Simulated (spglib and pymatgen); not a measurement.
## Tb₃Ga₈Au₃ in Immm

Space group Immm (No. 71); a = 4.302 Å, b = 9.553 Å, c = 12.721 Å, α = 90.00°, β = 90.00°, γ = 90.00°

```
atom  site  symmetry       x       y       z
----  ----  --------  ------  ------  ------
Tb      2c       mmm  0.0000  0.0000  0.5000
Tb      4i       mm2  0.0000  0.0000  0.1933
Ga      8l       m..  0.0000  0.2801  0.3587
Ga      8l       m..  0.0000  0.3708  0.1624
Au      2b       mmm  0.5000  0.0000  0.0000
Au      4g       m2m  0.0000  0.2086  0.0000
```

In the conventional cell, repeated periodically, the Tb atom at (0.0000, 0.0000, 0.5000) of the first cell is replaced by Sc; no atom relaxes.

### Question
What space group results, and how do the sites split?

### Answer
Orthorhombic, point group mmm (order 8, from 8), Pearson symbol oP28. (No energy is implied.) Sites in one of the equivalent settings:

Space group Pmmm (No. 47); a = 4.302 Å, b = 9.553 Å, c = 12.721 Å, α = β = γ = 90.00°

```json
[
 {"atom": "Tb", "site": "1f", "symmetry": "mmm", "x": "0.5000", "y": "0.5000", "z": "0.0000"},
 {"atom": "Tb", "site": "2t", "symmetry": "mm2", "x": "0.5000", "y": "0.5000", "z": "0.3067"},
 {"atom": "Ga", "site": "4v", "symmetry": "m..", "x": "0.5000", "y": "0.2199", "z": "0.1413"},
 {"atom": "Ga", "site": "4u", "symmetry": "m..", "x": "0.0000", "y": "0.3708", "z": "0.1624"},
 {"atom": "Au", "site": "1b", "symmetry": "mmm", "x": "0.5000", "y": "0.0000", "z": "0.0000"},
 {"atom": "Au", "site": "2m", "symmetry": "m2m", "x": "0.0000", "y": "0.2086", "z": "0.0000"},
 {"atom": "Sc", "site": "1c", "symmetry": "mmm", "x": "0.0000", "y": "0.0000", "z": "0.5000"},
 {"atom": "Tb", "site": "2q", "symmetry": "mm2", "x": "0.0000", "y": "0.0000", "z": "0.1933"},
 {"atom": "Ga", "site": "4u", "symmetry": "m..", "x": "0.0000", "y": "0.2801", "z": "0.3587"},
 {"atom": "Ga", "site": "4v", "symmetry": "m..", "x": "0.5000", "y": "0.1292", "z": "0.3376"},
 {"atom": "Au", "site": "1g", "symmetry": "mmm", "x": "0.0000", "y": "0.5000", "z": "0.5000"},
 {"atom": "Au", "site": "2p", "symmetry": "m2m", "x": "0.5000", "y": "0.2914", "z": "0.5000"}
]
```

The structure is the DFT-relaxed one (GGA, GGA+U or r2SCAN) of Materials Project entry mp-1104310. Analysis: spglib and pymatgen, 0.01 Å.
